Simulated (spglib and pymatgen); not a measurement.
Na₅WNO₄: one structure

This cell was written in a non-standard basis with a shifted origin.

```
Na5WNO4
1.0
    4.99684     2.92362   -10.77197
   -4.99684     2.92362     0.00000
    4.99684     2.92362     0.00000
N Na O W
2 10 8 2
Direct
  0.72375   0.74522   0.39098
  0.22375   0.55010   0.69586
  0.75969   0.81156   0.79200
  0.25969   0.11314   0.59358
  0.52624   0.07624   0.91951
  0.50968   0.82375   0.30058
  0.75969   0.18218   0.42138
  0.00968   0.47157   0.21440
  0.00968   0.85457   0.83140
  0.25969   0.48376   0.22296
  0.02624   0.21908   0.56235
  0.50968   0.44075   0.68358
  0.37746   0.79171   0.05578
  0.87746   0.23159   0.99566
  0.87746   0.50361   0.72364
  0.13193   0.83548   0.34708
  0.13193   0.10950   0.07306
  0.37746   0.06373   0.78376
  0.63193   0.18582   0.19742
  0.63193   0.45984   0.92340
  0.74834   0.43946   0.06063
  0.24834   0.85586   0.97703
```

Find the space group, the conventional cell and the occupied Wyckoff positions.

Orthorhombic, point group mm2, Pearson symbol oS44; the primitive cell holds 22 atoms. Sites, in one of the equivalent choices of origin:

Space group Cmc2₁ (No. 36); a = 9.994 Å, b = 5.847 Å, c = 10.772 Å, α = 90.00°, β = 90.00°, γ = 90.00°

```json
[
 {"atom": "Na", "site": "8b", "symmetry": "1", "x": "0.1853", "y": "0.3492", "z": "0.2592"},
 {"atom": "Na", "site": "8b", "symmetry": "1", "x": "0.1915", "y": "0.0154", "z": "0.5091"},
 {"atom": "Na", "site": "4a", "symmetry": "m..", "x": "0.0000", "y": "0.4286", "z": "0.0257"},
 {"atom": "W", "site": "4a", "symmetry": "m..", "x": "0.0000", "y": "0.2082", "z": "0.7478"},
 {"atom": "N", "site": "4a", "symmetry": "m..", "x": "0.0000", "y": "0.0976", "z": "0.2232"},
 {"atom": "O", "site": "8b", "symmetry": "1", "x": "0.3630", "y": "0.1752", "z": "0.1314"},
 {"atom": "O", "site": "8b", "symmetry": "1", "x": "0.3640", "y": "0.2199", "z": "0.3769"}
]
```

Coordinates from mp-558401 of the Materials Project (computed, not measured). (spglib and pymatgen; tolerance 0.01 Å.)
